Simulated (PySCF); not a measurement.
Gas-phase reaction: 2 AlO + 3 Cl₂ + Al₂H₆ → 2 AlCl₃.H₂O + 2 AlH

Computed with PySCF and rigid-rotor harmonic-oscillator thermochemistry at 1 bar. † marks an energy on the PBE0/def2-TZVP geometry and frequencies; other levels use their own. 6-31G* has spherical d functions here. Open shells (unrestricted): AlO (multiplicity 2); the rest are closed-shell singlets. B3LYP is the form with VWN-RPA correlation. Adducts (AlCl₃.H₂O) have no counterpoise correction, and HF, PBE, BLYP, B3LYP and PBE0 lack dispersion. Al₂H₆, AlCl₃.H₂O: computed as isolated molecules; such fragments, hydroxides, amides, oligomers or adducts are transient or little studied in the gas. The harmonic model lacks anharmonicity and excited electronic states, which grow with temperature; levels with a mode under 35 cm⁻¹ are left out. Soft modes under 120 cm⁻¹ make the harmonic entropy rough for AlCl₃.H₂O.

ΔH° and ΔS° at 298 K: B3LYP/6-31G* -1585 kJ, -256 J/K; BLYP/def2-TZVP† -1415 kJ, -250 J/K; PBE/def2-SVP -1591 kJ, -260 J/K; PBE/def2-TZVP† -1471 kJ, -250 J/K; PBE0/def2-SVP† -1735 kJ, -250 J/K.

Task: With the heat capacities included, give log10 K (1 bar) at 800, 1600, 1800, 2000, 2500 K from B3LYP/6-31G*, BLYP/def2-TZVP†, PBE/def2-SVP, PBE/def2-TZVP†, PBE0/def2-SVP†.

Result: 
```
T (K)  B3LYP/6-31G*  BLYP/def2-TZVP†  PBE/def2-SVP  PBE/def2-TZVP†  PBE0/def2-SVP†
-----  ------------  ---------------  ------------  --------------  --------------
800            90.6             79.9          90.8            83.5           100.8
1600           39.3             34.1          39.3            35.9            44.6
1800           33.6             29.1          33.5            30.7            38.3
2000           29.0             25.0          29.0            26.5            33.4
2500           20.9             17.7          20.8            18.9            24.4
```
